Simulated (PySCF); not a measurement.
Gas-phase reaction: 2 SiCl2F2 → SiF3 + SiCl3F + Cl

Energies from PySCF, thermal terms from the rigid-rotor harmonic-oscillator model, ideal gas at 1 bar. † marks an energy on the PBE0/def2-TZVP geometry and frequencies. Open shells (unrestricted): SiF3 (multiplicity 2), Cl (multiplicity 2); the rest are closed-shell singlets. Spin-orbit splitting is ignored; it lowers the true energy and changes the entropy of Cl.

LDA/def2-TZVP† gives ΔH°(298 K) = 545 kJ.

### Question
What do PBE0/def2-QZVP†, HF/def2-TZVP†, M06-2X/def2-TZVP† give?

### Answer
PBE0/def2-QZVP†: 479 kJ; HF/def2-TZVP†: 380 kJ; M06-2X/def2-TZVP†: 488 kJ. For scale, ΔH°(298 K) is 545 kJ at this level, 505 kJ at ωB97M-V/def2-TZVP†, and runs from 378 to 545 kJ over the 20 levels computed.
